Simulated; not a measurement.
Input for Al(F) cation (AlF), SMILES [F][Al] (connectivity only; charge and spin as stated), charge +1, multiplicity 2, B3LYP-D3(BJ)/def2-TZVPD.

Input for the program:
```yaml
crystal:
  periodic: [false, false, false]
  atoms:
    - {symbol: Al, position_ang: [0.00000000, 0.00000000, -0.65998650]}
    - {symbol: F, position_ang: [0.00000000, 0.00000000, 0.95331383]}
basis:
  gaussian:
    orbitals: def2-TZVPD
hamiltonian:
  xc: b3lyp
  dispersion: d3bj
total_charge: 1
magnetization: {spin_polarized: true, initial_magnetization: 1}
relax: {f_tol: 0.002, max_steps: 200}
```

Log of the run:

```
WARN dft: RAYON_NUM_THREADS=1 ignored (pool sized by the plan → 1); use --threads N
Functional definition: B3LYP
integrals: 0.01 GiB planned
477 factors; their error is unknown
mean field: 0.22 GiB planned
mean field evaluation 1: about -9289.4911 eV, gradient 8.0e1 eV
mean field evaluation 2: about -9035.0314 eV, gradient 1.8e2 eV
mean field evaluation 4: about -9307.7174 eV, gradient 3.6e0 eV
mean field evaluation 8: about -9307.7608 eV, gradient 3.4e-2 eV
mean field evaluation 16: about -9307.7770 eV, gradient 8.4e-6 eV
mean field -9307.77697752 eV, -342.0544948862 hartree, gradient 8.4e-6 eV, S^2 0.750846; 0 other end points of the search recorded, 0 dependent functions left out
the calculation of the forces begins
reference -9307.77716231 eV, -342.0545016769 hartree; 11, 10 occupied and 72, 73 virtual orbitals, 477 factors
relax step   1: F+E_penalty+E_count = -9307.80275977 eV  Δ(F+E_penalty+E_count) = +0.000e0 eV  max|allowed force component| = 1.633e-1 eV/Å  Δτ_max = 0.0000 Å  (32 SCF iters, accepted)
these checks for a lower state are left out or cut short: starts, cluster_reference, orbital_swaps, neighbouring_geometries, increment
integrals: 0.01 GiB planned
477 factors; their error is unknown
mean field: 0.22 GiB planned
mean field -9307.77723396 eV, -342.0545043099 hartree, gradient 8.2e-5 eV, S^2 0.750839; 0 other end points of the search recorded, 0 dependent functions left out
the calculation of the forces begins
reference -9307.77741862 eV, -342.0545110962 hartree; 11, 10 occupied and 72, 73 virtual orbitals, 477 factors
relax step   2: F+E_penalty+E_count = -9307.80301688 eV  Δ(F+E_penalty+E_count) = -2.571e-4 eV  max|allowed force component| = 9.628e-2 eV/Å  Δτ_max = 0.0010 Å  (25 SCF iters, accepted)
these checks for a lower state are left out or cut short: starts, cluster_reference, orbital_swaps, neighbouring_geometries, increment
integrals: 0.01 GiB planned
477 factors; their error is unknown
mean field: 0.22 GiB planned
mean field -9307.77736846 eV, -342.0545092528 hartree, gradient 2.0e-5 eV, S^2 0.750829; 0 other end points of the search recorded, 0 dependent functions left out
the calculation of the forces begins
reference -9307.77755295 eV, -342.0545160328 hartree; 11, 10 occupied and 72, 73 virtual orbitals, 477 factors
relax step   3: F+E_penalty+E_count = -9307.80315234 eV  Δ(F+E_penalty+E_count) = -1.355e-4 eV  max|allowed force component| = 9.866e-4 eV/Å  Δτ_max = 0.0014 Å  (28 SCF iters, accepted)
integrals: 0.01 GiB planned
477 factors; their error is unknown
mean field: 0.22 GiB planned
mean field evaluation 32: about -9289.5241 eV, gradient 8.0e1 eV
mean field -9307.77736846 eV, -342.0545092528 hartree, gradient 2.0e-5 eV, S^2 0.750829; 1 other end points of the search recorded, 0 dependent functions left out
the calculation of the forces begins
reference -9307.77755295 eV, -342.0545160328 hartree; 11, 10 occupied and 72, 73 virtual orbitals, 477 factors
Total energy: -9307.80333683 eV, -342.0554635728 hartree
Atom 0 at    -0.000000    -0.000000    -0.657580 Å, force    -0.000000     0.000000    -0.000987 eV/Å
Atom 1 at     0.000000     0.000000     0.950907 Å, force    -0.000000    -0.000000     0.000987 eV/Å
Dipole moment:     0.000000     0.000000    -1.112454 e Å
```

The calculation finished and met its thresholds.
